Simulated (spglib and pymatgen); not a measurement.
This cell was written in a non-standard basis with a shifted origin.

```
CELL_PARAMETERS angstrom
      0.16827   -10.12242    -4.81802
     -0.56169    11.19769    -0.03404
      3.86644    -7.72447    -7.14759
ATOMIC_POSITIONS crystal
  Cd 0.01273 0.11216 0.39949
  Cd 0.51273 0.61216 0.89949
  Na 0.84548 0.27825 0.90008
  Na 0.34548 0.11158 0.73341
  Na 0.67998 0.44608 0.39891
  Na 0.17998 0.61275 0.56558
  Sn 0.01273 0.77883 0.06616
  Sn 0.51273 0.94550 0.23283
```

### Question
Reduce this cell to its standard setting and name the space group.

### Answer
Hexagonal, point group 6/mmm, Pearson symbol hP8; the primitive cell holds 8 atoms. Sites, in one of the equivalent choices of origin:

Space group P6₃/mmc (No. 194); a = b = 4.985 Å, c = 10.042 Å, α = β = 90.00°, γ = 120.00°

| atom | site | symmetry | x | y | z |
|---|---|---|---|---|---|
| Na | 4f | 3m. | 0.3333 | 0.6667 | 0.0827 |
| Cd | 2b | -6m2 | 0.0000 | 0.0000 | 0.2500 |
| Sn | 2d | -6m2 | 0.6667 | 0.3333 | 0.2500 |

The structure is the DFT-relaxed one (GGA, GGA+U or r2SCAN) of Materials Project entry mp-30492. Analysis: spglib and pymatgen, 0.01 Å.
